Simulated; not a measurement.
Band structure of CaPbF6 (P1, 8 atoms in the cell).

```
CELL_PARAMETERS angstrom
      0.00000     4.31698     4.31698
      4.31698     0.00000     4.31698
      4.31698     4.31698     0.00000
ATOMIC_POSITIONS crystal
  Ca 0.49712 0.49737 0.50273
  Pb 0.00286 0.00394 0.99268
  F  0.76011 0.75670 0.24220
  F  0.23339 0.24173 0.76101
  F  0.23374 0.76014 0.76066
  F  0.76277 0.23862 0.24388
  F  0.76050 0.24299 0.75617
  F  0.24951 0.75851 0.24069
```

Method of the run: PBEsol, PAW files made with PBE (plane waves).

Settings: basis.ecutwfc = 30.9 Ry; kpoints.mp_grid.grid = 3 3 3; hamiltonian.xc = pbesol; hamiltonian.pseudopotentials = {kind: paw} (the program's default PAW files); scf.occupations.method = fermi_dirac; scf.occupations.width = 0.0007 Ry; kpoints.band_path.npoints = 8.

The starting cell comes from a database of computed structures (which also holds hypothetical and non-ambient phases and stackings), without a prior relaxation at this level. Its atoms were displaced at random from the sites of space group no. 225. Spin-orbit coupling is off.

Task: Predict the gap along the standard path and the places of the band edges.

Result: The gap along the path is 3.51 eV, direct at Γ to within 0.01 eV.

Levels in eV from the top of the valence band on the path, bands 30 to 37:
```json
[
 {"point": "Γ", "30": "-0.47", "31": "-0.04", "32": "-0.02", "33": "0.00", "34": "3.51", "35": "8.88", "36": "9.71", "37": "9.75"},
 {"point": "X", "30": "-0.49", "31": "-0.49", "32": "-0.43", "33": "-0.04", "34": "3.76", "35": "9.38", "36": "9.57", "37": "9.83"},
 {"point": "W", "30": "-0.49", "31": "-0.48", "32": "-0.19", "33": "-0.18", "34": "3.92", "35": "9.61", "36": "9.65", "37": "9.73"},
 {"point": "K", "30": "-0.48", "31": "-0.39", "32": "-0.30", "33": "-0.09", "34": "3.92", "35": "9.56", "36": "9.61", "37": "9.66"},
 {"point": "L", "30": "-0.34", "31": "-0.22", "32": "-0.19", "33": "-0.17", "34": "4.18", "35": "8.84", "36": "9.59", "37": "9.71"},
 {"point": "U", "30": "-0.48", "31": "-0.39", "32": "-0.29", "33": "-0.12", "34": "3.91", "35": "9.53", "36": "9.59", "37": "9.65"}
]
```

Keys are those of the program.
